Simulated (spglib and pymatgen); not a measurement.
# Y2GaNi2: one structure

```yaml
crystal:
  lattice:
    - [-2.08559, 2.66544, 4.12435]
    - [2.08559, -2.66544, 4.12435]
    - [2.08559, 2.66544, -4.12435]
  atoms:
    - { symbol: Y, position: [0.70213, 0.20213, 0.50000] }
    - { symbol: Y, position: [0.29787, 0.79787, 0.50000] }
    - { symbol: Ga, position: [0.00000, 0.00000, 0.00000] }
    - { symbol: Ni, position: [0.26759, 0.50000, 0.76759] }
    - { symbol: Ni, position: [0.73241, 0.50000, 0.23241] }
```

Problem. Give the reciprocal lattice vectors (with 2π) and the volume of the Brillouin zone.

Solution. rows in 1/Å:
```
0.0000  1.1786  0.7617
1.5063  0.0000  0.7617
1.5063  1.1786  0.0000
```

Zone volume 2.705 Å⁻³.

Problem. Reduce the Γ-centred 10×10×10 Monkhorst–Pack mesh by symmetry and time reversal: how many points are left?

Solution. 171 of 1000.

Coordinates from mp-1070755 of the Materials Project (computed, not measured). Analysis: spglib and pymatgen, 0.01 Å.
